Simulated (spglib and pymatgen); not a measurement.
```
CELL_PARAMETERS angstrom
     -3.06207     3.06207     6.08842
      3.06207    -3.06207     6.08842
      3.06207     3.06207    -6.08842
ATOMIC_POSITIONS crystal
  Zn 0.75000 0.25000 0.50000
  Cu 0.00000 0.00000 0.00000
  Cu 0.25000 0.75000 0.50000
  Ge 0.50000 0.50000 0.00000
  Te 0.12291 0.11320 0.48873
  Te 0.88680 0.37553 0.00971
  Te 0.62447 0.63418 0.51127
  Te 0.36582 0.87709 0.99029
```

Question: Give the reciprocal lattice vectors (with 2π) and the volume of the Brillouin zone.

Answer: rows in 1/Å:
```
0.0000  1.0260  0.5160
1.0260  0.0000  0.5160
1.0260  1.0260  0.0000
```

Zone volume 1.086 Å⁻³.

Question: Reduce the Γ-centred 10×10×10 Monkhorst–Pack mesh by symmetry and time reversal: how many points are left?

Answer: 144 of 1000.

Structure: Materials Project mp-1078420, relaxed with DFT. By spglib and pymatgen, symprec 0.01 Å.
